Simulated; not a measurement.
A run for the program: R-wB97M-V/def2-TZVPP on CH4BBrO (SMILES COBBr), a point of a torsion scan.

Input for the program:
```yaml
crystal:
  periodic: [false, false, false]
  atoms:
    - {symbol: C, position_ang: [-1.18400579, -0.02977762, 0.12603043]}
    - {symbol: O, position_ang: [0.05769304, -0.35786789, -0.45430805]}
    - {symbol: B, position_ang: [1.26551838, -0.08460283, -0.02647740]}
    - {symbol: Br, position_ang: [1.67158403, 0.11213259, 1.81948831]}
    - {symbol: H, position_ang: [-1.09091881, 0.17744394, 1.19678335]}
    - {symbol: H, position_ang: [-1.86404184, -0.86928151, -0.02539337]}
    - {symbol: H, position_ang: [-1.57838785, 0.85025810, -0.38541045]}
    - {symbol: H, position_ang: [2.15236837, -0.17321610, -0.78662764]}
basis:
  gaussian:
    orbitals: def2-TZVPP
hamiltonian:
  xc: {name: wB97M-V}
scf: {lower_state_search: off}
```

It printed:

```
WARN dft: RAYON_NUM_THREADS=1 ignored (pool sized by the plan → 1); use --threads N
Functional definition: wB97M-V
these checks for a lower state are left out or cut short: stability, starts, cluster_reference, orbital_swaps, neighbouring_geometries, increment
integrals: 0.15 GiB planned
1144 factors; their error is unknown
integrals: 0.18 GiB planned
247 factors; integrals over basis functions are off by at most 3.7e-5 eV
mean field: 1.27 GiB planned
mean field evaluation 1: about -73866.4805 eV, gradient 4.0e1 eV
mean field evaluation 2: about -73866.2176 eV, gradient 4.5e1 eV
mean field evaluation 4: about -73869.4469 eV, gradient 1.5e0 eV
mean field evaluation 8: about -73869.7047 eV, gradient 7.9e-2 eV
mean field evaluation 16: about -73869.7047 eV, gradient 4.9e-5 eV
mean field -73869.70469325 eV, -2714.6615767928 hartree, gradient 3.5e-6 eV, S^2 0.000000; 0 other end points of the search recorded, 0 dependent functions left out
reference -73869.70473870 eV, -2714.6615784630 hartree; 29, 29 occupied and 168, 168 virtual orbitals, 1144 factors
Total energy: -73869.70473870 eV, -2714.6615784630 hartree
Checks for a lower state left out: stability, starts, cluster_reference, orbital_swaps, neighbouring_geometries, increment
```

The calculation finished and met its thresholds.

Cost: around 7 core-seconds (rough).
